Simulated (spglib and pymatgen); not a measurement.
Simulated powder pattern, Fe Kα, λ = 1.93735 Å (kinematic, ideal powder, no thermal factors, no anomalous dispersion; the 14 strongest lines at most, above 1 %, up to 2θ = 90°):

```csv
2θ (°),I/Imax (%)
32.14,4.6
38.36,15
39.80,6.0
44.42,78
45.41,80
46.78,100
58.96,23
67.24,23
71.52,9.9
73.59,18
82.15,9.9
84.90,14
85.19,8.6
88.91,14
```

Pick the candidate that matches the pattern.
(A) Zr5GaSn3, P6₃/mcm (No. 193), a = b = 8.6934 Å, c = 5.8969 Å, α = β = 90.00°, γ = 120.00°
(B) Hf5GaSn3, P6₃/mcm (No. 193), a = b = 8.5856 Å, c = 5.8002 Å, α = β = 90.00°, γ = 120.00°
(C) Zr6Ga16Pd7, Fm-3m (No. 225), a = b = c = 12.5365 Å, α = β = γ = 90.00°
(D) Zr6Ga16Rh7, Fm-3m (No. 225), a = b = c = 12.4343 Å, α = β = γ = 90.00°

A, Zr5GaSn3, P6₃/mcm (No. 193), a = b = 8.6934 Å, c = 5.8969 Å, α = β = 90.00°, γ = 120.00°

Other candidates: Zr6Ga16Rh7, DFT-relaxed, Materials Project mp-1193205; Hf5GaSn3, DFT-relaxed, Materials Project mp-1189978; Zr6Ga16Pd7, DFT-relaxed, Materials Project mp-1194145.

The structure is the DFT-relaxed one (GGA, GGA+U or r2SCAN) of Materials Project entry mp-31207. By spglib and pymatgen, symprec 0.01 Å.
